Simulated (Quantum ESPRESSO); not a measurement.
```yaml
crystal:
  lattice:
    - [0.00000, 4.10614, 4.10614]
    - [4.10614, 0.00000, 4.10614]
    - [4.10614, 4.10614, 0.00000]
  atoms:
    - { symbol: Ba, position: [0.25000, 0.25000, 0.25000] }
    - { symbol: Ba, position: [0.75000, 0.75000, 0.75000] }
    - { symbol: Mg, position: [0.50000, 0.50000, 0.50000] }
    - { symbol: Mo, position: [0.00000, 0.00000, 0.00000] }
    - { symbol: O, position: [0.76127, 0.23873, 0.23873] }
    - { symbol: O, position: [0.23873, 0.76127, 0.76127] }
    - { symbol: O, position: [0.23873, 0.76127, 0.23873] }
    - { symbol: O, position: [0.76127, 0.23873, 0.76127] }
    - { symbol: O, position: [0.23873, 0.23873, 0.76127] }
    - { symbol: O, position: [0.76127, 0.76127, 0.23873] }
```
The geometry is a computed Materials Project entry, not a measured one. It is Ba2MgMoO6 in Fm-3m; whether this form has been observed was not checked. Stability against distortions was not tested. Forces on the atoms reach 0.46 eV/Å at this level. The run has no spin polarisation.

A lattice sum over point charges, one formal value an element (Ba +2, Mg +2, Mo +6, O -2), with no Sternheimer factor, costs far less than a self-consistent run. Taken along the main axis of each site's self-consistent tensor, it gives:

| site | V along that axis, point charges (a.u.) |
|---|---|
| O (atoms 5, 6, 7, 8, 9, 10) | 0.205 |

How do the values of the PAW reconstruction of the field gradient on a scalar-relativistic PBE ground state (a modified build of Quantum ESPRESSO, JTH datasets) compare?


```tsv
site	Vzz, PAW (a.u.)	PAW over point charges
O	0.145	0.7
```
  Cores are frozen. Against all-electron runs on small test molecules, this scheme's |Vzz| missed by −2 to +6 % on O.
